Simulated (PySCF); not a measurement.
Gas-phase reaction: 2 AlCl2NH2 + AlH = AlH3 + N2H2 + 2 AlCl2. Level: ωB97M-V/def2-TZVP†; standard pressure 1 bar.

Computed with PySCF and rigid-rotor harmonic-oscillator thermochemistry at 1 bar. † marks an energy on the PBE0/def2-TZVP geometry and frequencies. Open shells (unrestricted): AlCl2 (multiplicity 2); the rest are closed-shell singlets. AlCl2NH2, AlH3: computed as isolated molecules; such fragments, hydroxides, amides, oligomers or adducts are transient or little studied in the gas. The harmonic model lacks anharmonicity and excited electronic states, which grow with temperature; levels with a mode under 35 cm⁻¹ are left out.

```csv
T (K),1000/T (1/K),log10 K
1000,1.0000,-23.89
1200,0.8333,-18.65
1400,0.7143,-14.94
1600,0.6250,?
1800,0.5556,-10.01
2000,0.5000,-8.31
```

Task: Fit log10 K = a + b·(1000/T) to the five rows, get the mean ΔH° and ΔS°, and predict log10 K at 1600 K.

Result: Means: 1000/T = 0.7206, log10 K = -15.160. Sums of products about the means: Sxy = -5.19473, Sxx = 0.166695, so b = Sxy/Sxx = -31.16 and a = -15.160 − (-31.16)×0.7206 = 7.30.
ΔH° = −R ln 10 × 1000 K × b = −19.145 × (-31.16) = 597 kJ; ΔS° = R ln 10 × a = 140 J/K. The run's own values go from 603 kJ and 145 J/K at 1000 K to 587 kJ and 134 J/K at 2000 K.
Prediction at 1600 K: 7.30 + (-31.16)×0.6250 = -12.18. The computed value is -12.16, 0.02 from the line.
For scale, ΔH°(298 K) is 617 kJ at this level, 597 kJ at ωB97X-V/def2-TZVP†, and runs from 431 to 620 kJ over the 20 levels computed.
